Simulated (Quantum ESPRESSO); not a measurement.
# Quantum ESPRESSO run on Cl (P1, 4 atoms in the cell): self-consistent single point

Method of the run: PBE, GBRV 1.5 ultrasoft (PBE) pseudopotentials (plane waves; Quantum ESPRESSO).

Input as run:

```fortran
&control
  calculation = 'scf'
  prefix = 'Cl'
  outdir = './out'
  pseudo_dir = './'
  tprnfor = .true.
  tstress = .true.
/
&system
  ibrav = 0
  nat = 4
  ntyp = 1
  ecutwfc = 40
  ecutrho = 200
  occupations = 'smearing'
  smearing = 'fermi-dirac'
  degauss = 0.000734986
/
&electrons
  conv_thr = 1.0d-9
  mixing_beta = 0.4
/
ATOMIC_SPECIES
Cl    35.4500  cl_pbe_v1.4.uspp.F.UPF
ATOMIC_POSITIONS crystal
Cl    0.88259700    0.88360200    0.89135900
Cl    0.61926600    0.62146800    0.40178700
Cl    0.37488500    0.37868600    0.60781500
Cl    0.12325300    0.11624400    0.09904000
K_POINTS automatic
5 5 2  0 0 0
CELL_PARAMETERS angstrom
   2.24000000    -3.12000000     0.00000000
   2.24000000     3.12000000     0.00000000
   0.00000000     0.00000000     8.26000000
```

Output, abridged:

```
     G-vector sticks info
     --------------------
     sticks:   dense  smooth     PW     G-vecs:    dense   smooth      PW
     Sum         801     639    193                37191    26673    4403

     bravais-lattice index     =            0
     lattice parameter (alat)  =       7.2581  a.u.
     unit-cell volume          =     779.1288 (a.u.)^3
     number of atoms/cell      =            4
     number of atomic types    =            1
     number of electrons       =        28.00
     number of Kohn-Sham states=           18
     kinetic-energy cutoff     =      40.0000  Ry
     charge density cutoff     =     200.0000  Ry
     scf convergence threshold =      1.0E-09
     mixing beta               =       0.4000
     number of iterations used =            8  plain     mixing
     Exchange-correlation=  SLA  PW   PBX  PBC
                           (   1   4   3   4   0   0   0)

     crystal axes: (cart. coord. in units of alat)
               a(1) = (   0.583207  -0.812324   0.000000 )
               a(2) = (   0.583207   0.812324   0.000000 )
               a(3) = (   0.000000   0.000000   2.150575 )

     reciprocal axes: (cart. coord. in units 2 pi/alat)
               b(1) = (  0.857329 -0.615518  0.000000 )
               b(2) = (  0.857329  0.615518 -0.000000 )
               b(3) = ( -0.000000  0.000000  0.464992 )

     ./cl_pbe_v1.4.uspp.F.UPF
     Pseudo is Ultrasoft + core correction, Zval =  7.0
     Using radial grid of  909 points,  6 beta functions with:
     Q(r) pseudized with  8 coefficients,  rinner =    1.300   1.300   1.300
                                                       1.300   1.300

     atomic species   valence    mass     pseudopotential
     Cl                7.00    35.45000     Cl( 1.00)

     No symmetry found

   Cartesian axes

     site n.     atom                  positions (alat units)
         1        Cl     tau(   1) = (   1.0300592   0.0008164   1.9169344  )
         2        Cl     tau(   2) = (   0.7236045   0.0017887   0.8640731  )
         3        Cl     tau(   3) = (   0.4394877   0.0030876   1.3071518  )
         4        Cl     tau(   4) = (   0.1396763  -0.0056936   0.2129929  )

     number of k points=    26  Fermi-Dirac smearing, width (Ry)=  0.0007
                       cart. coord. in units 2pi/alat
        k(    1) = (   0.0000000   0.0000000   0.0000000), wk =   0.0400000
        k(    2) = (   0.0000000   0.0000000  -0.2324960), wk =   0.0400000
        k(    3) = (   0.1714658   0.1231036   0.0000000), wk =   0.0800000
   [... 23 lines left out ...]

     Dense  grid:    37191 G-vectors     FFT dimensions: (  36,  36,  72)

     Smooth grid:    26673 G-vectors     FFT dimensions: (  30,  30,  64)

     Initial potential from superposition of free atoms

     starting charge      28.0000, renormalised to      28.0000

     negative rho (up, down):  6.056E-02 0.000E+00

     Self-consistent Calculation

     iteration #  1     ecut=    40.00 Ry     beta= 0.40
     Davidson diagonalization with overlap
     ethr =  1.00E-02,  avg # of iterations =  5.7

     Threshold (ethr) on eigenvalues was too large:
     Diagonalizing with lowered threshold

     Davidson diagonalization with overlap
     ethr =  3.82E-04,  avg # of iterations =  2.6

     negative rho (up, down):  6.054E-02 0.000E+00

     total energy              =    -133.16410878 Ry
     estimated scf accuracy    <       0.10185923 Ry

     iteration #  2     ecut=    40.00 Ry     beta= 0.40
     Davidson diagonalization with overlap
     ethr =  3.64E-04,  avg # of iterations =  1.0

     negative rho (up, down):  6.043E-02 0.000E+00

     total energy              =    -133.15693183 Ry
     estimated scf accuracy    <       0.02645385 Ry

     iteration #  3     ecut=    40.00 Ry     beta= 0.40
     Davidson diagonalization with overlap
     ethr =  9.45E-05,  avg # of iterations =  2.8

     negative rho (up, down):  6.031E-02 0.000E+00

     total energy              =    -133.15916233 Ry
     estimated scf accuracy    <       0.00039427 Ry

   [... 5 blocks of this kind left out ...]

     iteration #  9     ecut=    40.00 Ry     beta= 0.40
     Davidson diagonalization with overlap
     ethr =  2.56E-10,  avg # of iterations =  2.5

     negative rho (up, down):  6.009E-02 0.000E+00

     total energy              =    -133.15935538 Ry
     estimated scf accuracy    <          2.1E-09 Ry

     iteration # 10     ecut=    40.00 Ry     beta= 0.40
     Davidson diagonalization with overlap
     ethr =  7.58E-12,  avg # of iterations =  4.3

     negative rho (up, down):  6.009E-02 0.000E+00

     End of self-consistent calculation

          k = 0.0000 0.0000 0.0000 (  3357 PWs)   bands (ev):

   -16.0979 -15.8720 -12.1827 -11.5832  -4.8678  -3.9379  -2.0720  -2.0298
    -1.6774  -1.6264  -0.2023   0.2198   0.3899   0.4837   2.9217   3.5957
     7.4112   7.8180

          k = 0.0000 0.0000-0.2325 (  3356 PWs)   bands (ev):

   -16.0224 -15.9584 -11.9238 -11.8487  -4.4768  -4.4126  -1.9560  -1.9098
    -1.6760  -1.6280  -0.1337  -0.0355   0.4323   0.4403   3.1539   3.2124
     7.8705   7.9387

   [... 24 blocks of this kind left out ...]

     the Fermi energy is     1.7471 ev

!    total energy              =    -133.15935539 Ry
     estimated scf accuracy    <          8.6E-10 Ry
     smearing contrib. (-TS)   =       0.00000000 Ry
     internal energy E=F+TS    =    -133.15935539 Ry

     The total energy is F=E-TS. E is the sum of the following terms:
     one-electron contribution =     -29.89539018 Ry
     hartree contribution      =      25.03971011 Ry
     xc contribution           =     -37.46805664 Ry
     ewald contribution        =     -90.83561867 Ry

     convergence has been achieved in  10 iterations

     negative rho (up, down):  6.009E-02 0.000E+00

     Forces acting on atoms (cartesian axes, Ry/au):

     atom    1 type  1   force =     0.00015677   -0.00033285   -0.00048742
     atom    2 type  1   force =    -0.00216587   -0.00006132   -0.00096745
     atom    3 type  1   force =     0.00207179   -0.00009644   -0.00104168
     atom    4 type  1   force =    -0.00006268    0.00049061    0.00249655

     Total force =     0.004227     Total SCF correction =     0.000087

     negative rho (up, down):  6.009E-02 0.000E+00
          total   stress  (Ry/bohr**3)                   (kbar)     P=        6.46
   0.00002720   0.00000018   0.00000750            4.00        0.03        1.10
   0.00000018   0.00008846   0.00000069            0.03       13.01        0.10
   0.00000750   0.00000069   0.00001616            1.10        0.10        2.38

   JOB DONE.
```

The run converged in 10 iterations.

The starting cell has typed, rounded lattice constants, without a prior relaxation at this level. Its atoms were displaced at random from the sites of space group no. 64.
